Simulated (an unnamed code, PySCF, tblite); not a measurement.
Dissociation curve of SiF, doublet.

Computed with: UKS-B3LYP/6-31G* = PySCF 2.14.0 with unrestricted B3LYP/6-31G*, spherical d; UCCSD = CCSD on UHF/cc-pVQZ, frozen core (unnamed code); GFN2-xTB, 300 K electronic temperature (tblite).

Energies are in eV, each relative to the lowest point of its own curve near equilibrium.

| R / Å | UKS-B3LYP/6-31G* | UCCSD | GFN2-xTB |
|---|---|---|---|
| 1.29 | 3.559 | 3.123 | 4.539 |
| 1.38 | 1.568 | 1.291 | 1.903 |
| 1.45 | 0.695 | 0.526 | 0.877 |
| 1.49 | 0.384 | 0.266 | 0.527 |
| 1.57 | 0.055 | 0.021 | 0.142 |
| 1.61 | 0.002 | 0.000 | 0.054 |
| 1.64 | 0.000 | 0.017 | 0.018 |
| 1.69 | 0.052 | 0.096 | 0.000 |
| 1.79 | 0.309 | 0.385 | 0.069 |
| 1.86 | 0.565 | 0.653 | 0.166 |
| 2.03 | 1.303 | 1.402 | 0.493 |
| 2.16 | 1.894 | 1.997 | 0.795 |
| 2.44 | 3.067 | 3.192 | 1.511 |
| 2.69 | 3.927 | 4.138 | 2.114 |
| 2.90 | 4.544 | 4.768 | — |
| 3.20 | 5.051 | 5.380 | — |
| 3.58 | 5.418 | 5.729 | — |
| 3.93 | 5.623 | 5.829 | — |
| 4.37 | 5.780 | 5.873 | — |
| 4.78 | 5.867 | 5.878 | — |
| 5.66 | 6.137 | 5.882 | — |
| 6.44 | — | 5.884 | — |

Dashes: no converged value, or the column stops at the first point that the program doubted or that broke a chosen test of continuity, which isn't proof of a fault.

The unrestricted solution behind UKS-B3LYP/6-31G* changes between 5.66 and 6.44 Å, which can leave a kink. The unrestricted determinant behind UKS-B3LYP/6-31G* is spin-contaminated at 2.90 to 6.44 Å (<S²> up to 1.8, against 0.75 for a pure doublet). The unrestricted determinant behind UCCSD is spin-contaminated at 2.69 to 6.44 Å (<S²> up to 1.8, against 0.75 for a pure doublet).
